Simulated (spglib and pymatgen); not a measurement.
Simulated powder pattern, Fe Kα, λ = 1.93735 Å (kinematic, ideal powder, no thermal factors, no anomalous dispersion; the 14 strongest lines at most, above 1 %, up to 2θ = 90°):

```csv
2θ (°),I/Imax (%)
25.30,24
25.61,17
26.54,23
37.34,45
38.58,62
39.58,100
40.22,15
41.12,15
42.88,33
43.02,56
52.44,17
54.89,21
63.22,23
70.48,17
```

Problem. To which candidate does the pattern belong?
A) In2Ag3(PO4)3, C2/c (No. 15), a = 12.8621 Å, b = 13.1086 Å, c = 6.7221 Å, α = γ = 90.00°, β = 114.24°
B) Ag4PIO4, P2₁/m (No. 11), a = 9.3163 Å, b = 6.9283 Å, c = 11.3148 Å, α = γ = 90.00°, β = 108.52°
C) Li3In2(PO4)3, R-3, hexagonal axes (No. 148), a = b = 8.5104 Å, c = 23.2300 Å, α = β = 90.00°, γ = 120.00°
D) Na3In2(PO4)3, C2/c (No. 15), a = 12.6256 Å, b = 12.9792 Å, c = 6.7058 Å, α = γ = 90.00°, β = 114.36°

Solution. A, In2Ag3(PO4)3, C2/c (No. 15), a = 12.8621 Å, b = 13.1086 Å, c = 6.7221 Å, α = γ = 90.00°, β = 114.24°

Other candidates: Li3In2(PO4)3, DFT-relaxed, Materials Project mp-6425; Ag4PIO4, DFT-relaxed, Materials Project mp-553924; Na3In2(PO4)3, DFT-relaxed, Materials Project mp-17349.

Coordinates from mp-559520 of the Materials Project (computed, not measured). (spglib and pymatgen; tolerance 0.01 Å.)
